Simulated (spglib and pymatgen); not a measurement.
Ca(AlGe)2: one structure

The cell below is in an arbitrary setting: basis, origin, orientation and order of atoms are not standard.

```
Ca(AlGe)2
1.0
    0.00000     0.00000    -7.15371
    6.25450    -3.61104    -7.15371
    2.08483    -3.61104    -7.15371
Al Ca Ge
2 1 2
Direct
  0.55051   0.33001   0.77270
  0.62826   0.99668   0.77270
  0.58939   0.66335   0.77270
  0.18476   0.33001   0.77270
  0.99401   0.99668   0.77270
```

### Question
Determine the space group and list the independent atoms.

### Answer
Trigonal, point group -3m, Pearson symbol hP5; the primitive cell holds 5 atoms. Sites, in one of the equivalent choices of origin:

Space group P-3m1 (No. 164); a = b = 4.170 Å, c = 7.154 Å, α = β = 90.00°, γ = 120.00°

```
atom  site  symmetry       x       y       z
----  ----  --------  ------  ------  ------
Ca      1a      -3m.  0.0000  0.0000  0.0000
Al      2d       3m.  0.6667  0.3333  0.3722
Ge      2d       3m.  0.3333  0.6667  0.2620
```

The structure is the DFT-relaxed one (GGA, GGA+U or r2SCAN) of Materials Project entry mp-3862. (spglib and pymatgen; tolerance 0.01 Å.)
